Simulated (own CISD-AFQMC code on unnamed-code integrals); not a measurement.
Members of the series SiXY, Y = amino; each row names its spin state. Isolated molecules, 0 K electronic values unless said otherwise. One relaxed conformer stands for each flexible species; it need not be the lowest. Strings in code marks are SMILES.

Quantity: adiabatic spin-state energy, in eV. HF references are unrestricted for open shells and restricted for singlets. AFQMC values (own CISD-AFQMC code on the program integrals) carry a statistical error of up to ±0.013 eV (one standard error) and the bias of the phaseless constraint.

Case: `N[SiH]`: multiplicity 3 minus multiplicity 1. The other species in the difference include `N[SiH]` (neutral, multiplicity 1). Geometry of `N[SiH]` (neutral, multiplicity 3, Å):

```xyz
5

N     -0.6336     0.0337    -0.0622
Si     0.9503    -0.1780     0.5700
H     -1.2218    -0.7563    -0.2761
H     -1.1783     0.8537     0.1541
H      2.0834     0.0469    -0.3859
```

Q: Predict the adiabatic spin-state energy from frozen-core phaseless AFQMC with a CISD trial state/cc-pVDZ // PBE0-D3(BJ)/def2-TZVP (own CISD-AFQMC code on the program integrals).

A: 1.78 eV.
